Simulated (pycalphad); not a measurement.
An equivalent pycalphad script:

```python
from pycalphad import Database, equilibrium, calculate, variables as v
import numpy as np
db = Database('COST507.tdb')
comps = ['MN', 'TI', 'VA']
phases = ['ALPHA_TIMN', 'BCC_A2', 'BETA_TIMN', 'CBCC_A12', 'CUB_A13', 'FCC_A1', 'HCP_A3', 'LAVES_C14', 'LIQUID', 'MN3TI', 'MN4TI']
eq = equilibrium(db, comps, phases, {v.X('TI'): 0.634, v.T: np.arange(2150, 499, -75), v.P: 101325, v.N: 1}, output=['HM', 'SM'])
```

Computed with pycalphad from the COST 507 light-alloy database (1999), at 1 atm. The data set is of 1999 and partly superseded. Phase fractions are per mole of atoms. Kinetics are ignored, which matters at the lower temperatures.

Results at three of the temperatures:

```
T = 1025.00 K, P = 101325 Pa, N = 1 mol of atoms
G = -53538 J/mol, H = 19757 J/mol, S = 71.51 J/(mol K)  (SER reference)
chemical potentials (J/mol): Mn -63179, Ti -47973
phase             fraction      x(Mn)      x(Ti)
ALPHA_TIMN          0.5355     0.5000     0.5000
BCC_A2              0.4645     0.2115     0.7885
```

```
T = 950.00 K, P = 101325 Pa, N = 1 mol of atoms
G = -48271 J/mol, H = 17204 J/mol, S = 68.92 J/(mol K)  (SER reference)
chemical potentials (J/mol): Mn -58216, Ti -42530
phase             fraction      x(Mn)      x(Ti)
ALPHA_TIMN          0.5580     0.5000     0.5000
BCC_A2              0.4420     0.1968     0.8032
```

```
T = 875.00 K, P = 101325 Pa, N = 1 mol of atoms
G = -43204 J/mol, H = 14712 J/mol, S = 66.19 J/(mol K)  (SER reference)
chemical potentials (J/mol): Mn -53486, Ti -37268
phase             fraction      x(Mn)      x(Ti)
ALPHA_TIMN          0.5781     0.5000     0.5000
BCC_A2              0.4219     0.1824     0.8176
```

Changes of the phase set, refined by bisection:

| T (K) | phases above | phases below |
|---|---|---|
| 1468.7 | liquid | bcc + liquid |
| 1455.6 | bcc + liquid | bcc + BETA_TIMN |
| 1224.0 | bcc + BETA_TIMN | ALPHA_TIMN + bcc |
| 826 ± 2 | ALPHA_TIMN + bcc | ALPHA_TIMN + hcp |

Database names, with the compositions (at.%) that they take in these runs: BETA_TIMN: Mn 52 Ti 48; ALPHA_TIMN: Mn 50 Ti 50. BCC_A2 is bcc.
